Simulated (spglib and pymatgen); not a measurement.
Total pair distribution g(r) of the ideal crystal, all pairs weighted alike, broadened by a Gaussian of σ = 0.08 Å:

```
r (Å) | g(r)
      1.9 |  0.00
      2.0 |  0.04
      2.1 | #### 0.78
      2.2 | ############### 3.07
      2.3 | ############ 2.53
      2.4 | ## 0.44
      2.5 |  0.02
      2.6 |  0.00
      2.7 |  0.00
      2.8 |  0.00
      2.9 |  0.02
      3.0 | #### 0.74
      3.1 | ###################### 4.74
      3.2 | ############################## 6.34
      3.3 | ######## 1.78
      3.4 |  0.11
      3.5 |  0.00
      3.6 |  0.00
      3.7 | # 0.11
      3.8 | #### 0.90
      3.9 | ####### 1.48
      4.0 | ## 0.52
      4.1 |  0.04
      4.2 |  0.00
      4.3 | # 0.15
      4.4 | ###### 1.23
      4.5 | ########## 2.10
      4.6 | #### 0.75
      4.7 |  0.06
      4.8 |  0.08
      4.9 | ##### 0.99
      5.0 | ############# 2.70
      5.1 | ####### 1.53
      5.2 | # 0.19
      5.3 | # 0.25
      5.4 | ########### 2.33
      5.5 | ##################### 4.54
      5.6 | ######### 1.86
      5.7 | # 0.16
      5.8 |  0.00
      5.9 |  0.00
      6.0 |  0.00
```

### Question
To which candidate does the pair distribution belong?
A. CsCdF3, Pm-3m (No. 221), a = b = c = 4.4868 Å, α = β = γ = 90.00°
B. RbCdF3, Pm-3m (No. 221), a = b = c = 4.4250 Å, α = β = γ = 90.00°
C. CsSrF3, Pm-3m (No. 221), a = b = c = 4.7633 Å, α = β = γ = 90.00°

### Answer
A, CsCdF3, Pm-3m (No. 221), a = b = c = 4.4868 Å, α = β = γ = 90.00°

Other candidates: CsSrF3, DFT-relaxed, Materials Project mp-8397; RbCdF3, DFT-relaxed, Materials Project mp-6951.

Coordinates from mp-8399 of the Materials Project (computed, not measured). Worked out with spglib and pymatgen to 0.01 Å.
